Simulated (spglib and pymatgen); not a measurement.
Space group Cmce (No. 64); a = 6.031 Å, b = 14.846 Å, c = 7.916 Å, α = β = γ = 90.00°

```
atom  site  symmetry       x       y       z
----  ----  --------  ------  ------  ------
Tb      8f       m..  0.0000  0.3862  0.0825
Al      4a     2/m..  0.0000  0.0000  0.0000
Al      8e       .2.  0.2500  0.2173  0.2500
Ge      8e       .2.  0.2500  0.0467  0.2500
Ge      8f       m..  0.0000  0.3153  0.4490
```

Describe the stacking of atomic layers parallel to (010) and the surface mesh of an ideal cut.

Surface mesh 6.031 Å × 7.916 Å, angle 90.0°, area 47.74 Å². The stacking repeats (up to a lateral shift) every 7.423 Å. Layers (atoms within 0.1 Å grouped), per mesh:

| layer | height (Å) | atoms | gap to next (Å) |
|---|---|---|---|
| 1 | 0.00 | Ge2 | 0.48 |
| 2 | 0.48 | Al2 | 0.97 |
| 3 | 1.46 | Al2 | 0.48 |
| 4 | 1.94 | Ge2 | 1.05 |
| 5 | 2.99 | Tb2 | 1.00 |
| 6 | 3.99 | Ge2 | 0.69 |
| 7 | 4.68 | Al2 | 0.69 |
| 8 | 5.37 | Ge2 | 1.00 |
| 9 | 6.37 | Tb2 | 1.05 |

Structure: Materials Project mp-1105661, relaxed with DFT. By spglib and pymatgen, symprec 0.01 Å.
